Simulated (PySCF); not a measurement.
Gas-phase reaction: 4 CH3OCH3 + H2 ⇌ C4H10 (isobutane) + 4 CH3OH

Computed with PySCF and rigid-rotor harmonic-oscillator thermochemistry at 1 bar. The comparison is the NASA 1993 polynomial table, which mixes measured and estimated data. † marks an energy on the PBE0/def2-TZVP geometry and frequencies; other levels use their own. 6-31G* has spherical d functions here. All species are closed-shell singlets.

HF/6-31G* gives ΔH°(298 K) = -124.9 kJ.

Task: What does r2SCAN/def2-TZVP† give, and where does the table lie?

Result: r2SCAN/def2-TZVP†: -168.9 kJ. Table: -202.3 kJ.
